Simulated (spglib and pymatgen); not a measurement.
Space group P-1 (No. 2); a = 5.328 Å, b = 5.341 Å, c = 9.623 Å, α = 79.82°, β = 84.10°, γ = 60.14°

```
atom  site  symmetry       x       y       z
----  ----  --------  ------  ------  ------
Mg      1a        -1  0.0000  0.0000  0.0000
Mg      2i         1  0.6671  0.6662  0.0001
Si      2i         1  0.0111  0.7538  0.7090
Si      2i         1  0.3225  0.5796  0.2908
H       2i         1  0.3388  0.0615  0.7866
O       2i         1  0.3288  0.6302  0.1178
O       2i         1  0.3382  0.0331  0.8890
O       2i         1  0.9944  0.2983  0.1181
O       2i         1  0.1323  0.8956  0.3483
O       2i         1  0.1740  0.3748  0.3500
O       2i         1  0.6535  0.4172  0.3498
```

Problem. List the spots of the zero-order Laue zone for the beam along [100].

Solution. one of each Friedel pair, out to 0.50 1/Å (kinematic intensities, thin crystal, no double diffraction; above 0.5 % of the strongest):

| hkl | g (1/Å) | d (Å) | I (%) |
|---|---|---|---|
| 001 | 0.106 | 9.470 | 29 |
| 002 | 0.211 | 4.735 | 14 |
| 010 | 0.218 | 4.583 | 22 |
| 011 | 0.228 | 4.383 | 0.9 |
| 0 1 -1 | 0.256 | 3.908 | 20 |
| 012 | 0.281 | 3.562 | 23 |
| 003 | 0.317 | 3.157 | 100 |
| 0 1 -2 | 0.325 | 3.077 | 0.7 |
| 013 | 0.358 | 2.797 | 4.9 |
| 0 1 -3 | 0.410 | 2.439 | 9.9 |
| 004 | 0.422 | 2.368 | 3.5 |
| 021 | 0.434 | 2.305 | 1.1 |
| 014 | 0.446 | 2.241 | 2.0 |
| 022 | 0.456 | 2.192 | 4.0 |
| 0 2 -1 | 0.464 | 2.157 | 2.1 |
| 023 | 0.501 | 1.998 | 5.9 |

The structure is the DFT-relaxed one (GGA, GGA+U or r2SCAN) of Materials Project entry mp-696497. (spglib and pymatgen; tolerance 0.01 Å.)
